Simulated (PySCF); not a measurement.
Gas-phase reaction: InCl3 + CCl2 = InCl + CCl4

Energies from PySCF, thermal terms from the rigid-rotor harmonic-oscillator model, ideal gas at 1 bar. † marks an energy on the PBE0/def2-TZVP geometry and frequencies; other levels use their own. All species are closed-shell singlets. B3LYP is the form with VWN-RPA correlation. In: scalar-relativistic def2 core potential, no spin-orbit coupling. The harmonic model lacks anharmonicity and excited electronic states, which grow with temperature; levels with a mode under 35 cm⁻¹ are left out. Soft modes under 120 cm⁻¹ make the harmonic entropy rough for InCl3.

| level | ΔE electronic, kJ | ΔH°(298 K), kJ | ΔS°(298 K), J/K | ΔG°(1400 K), kJ |
|---|---|---|---|---|
| B3LYP/def2-TZVP† | -32 | -28 | -48 | 39 |
| HF/def2-TZVP† | 40 | 45 | -48 | 112 |
| PBE0/def2-QZVP† | -38 | -34 | -48 | 33 |
| PBE0/def2-TZVP | -39 | -35 | -48 | 32 |
| r2SCAN/def2-TZVP† | -23 | -18 | -48 | 48 |
| ωB97X-V/def2-TZVP† | -27 | -22 | -48 | 45 |
ΔH° is lowest at PBE0/def2-TZVP and highest at HF/def2-TZVP†. No reference value is set beside these.
